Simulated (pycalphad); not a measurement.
# Phase fractions of Al-16Zr (at.%)

All values are pycalphad results on the COST 507 light-alloy database (1999) (1 atm), not direct measurements. The data set is of 1999 and partly superseded. Phase fractions are per mole of atoms. Diffusion is slow at the low end, where real alloys seldom reach equilibrium.

```tsv
T (°C)	LIQUID	AL3ZR	FCC_A1
1577	1.000	-	-
1527	0.716	0.284	-
1477	0.585	0.415	-
1427	___	___	-
1377	0.469	0.531	-
1327	0.439	0.561	-
1277	0.418	0.582	-
1227	0.403	0.597	-
1177	0.392	0.608	-
1127	0.383	0.617	-
1077	0.377	0.623	-
1027	0.372	0.628	-
977	0.368	0.632	-
927	0.366	0.634	-
877	0.364	0.636	-
827	0.362	0.638	-
777	0.361	0.639	-
727	0.361	0.639	-
677	0.360	0.640	-
627	-	0.639	0.361
577	-	0.639	0.361
527	-	0.640	0.360
477	-	0.640	0.360
427	-	0.640	0.360
377	-	0.640	0.360
327	-	0.640	0.360
277	-	0.640	0.360
227	-	0.640	0.360
```

Q: Complete the blanks.

A: 
- 1427, LIQUID: 0.514
- 1427, AL3ZR: 0.486

Database names, with the compositions (at.%) that they take in these runs: AL3ZR: Al 75 Zr 25. FCC_A1 is fcc.
